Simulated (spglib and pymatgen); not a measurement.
**La$_{2}$MgAl$_{3}$ in R-3m**

```cif
data_Al9La6Mg3
_chemical_formula_sum 'La6 Mg3 Al9'
_space_group_name_H-M_alt 'R-3m :H'
_space_group_IT_number 166
_space_group_name_Hall '-R 3 2"'
_cell_length_a 5.88021
_cell_length_b 5.88021
_cell_length_c 14.09390
_cell_angle_alpha 90.000
_cell_angle_beta 90.000
_cell_angle_gamma 120.000
loop_
_atom_site_label
_atom_site_type_symbol
_atom_site_symmetry_multiplicity
_atom_site_Wyckoff_symbol
_atom_site_fract_x
_atom_site_fract_y
_atom_site_fract_z
_atom_site_occupancy
La1 La 6 c 0.00000 0.00000 0.38113 1
Mg1 Mg 3 a 0.00000 0.00000 0.00000 1
Al1 Al 9 d 0.50000 0.50000 0.50000 1
```

**Question.** Decompose the zone-centre vibrations into irreducible representations and say which are IR or Raman active.

**Answer.** Point group -3m, 6 atoms in the primitive cell, 18 modes. Γ = A1g + Eg + A1u + 4A2u + 5Eu. Acoustic: A2u + Eu. IR active: 3A2u + 4Eu. Raman active: A1g + Eg. Silent: A1u. (Labels as in phonopy's character tables, standard setting.)

Coordinates from mp-1223215 of the Materials Project (computed, not measured). Worked out with spglib and pymatgen to 0.01 Å.
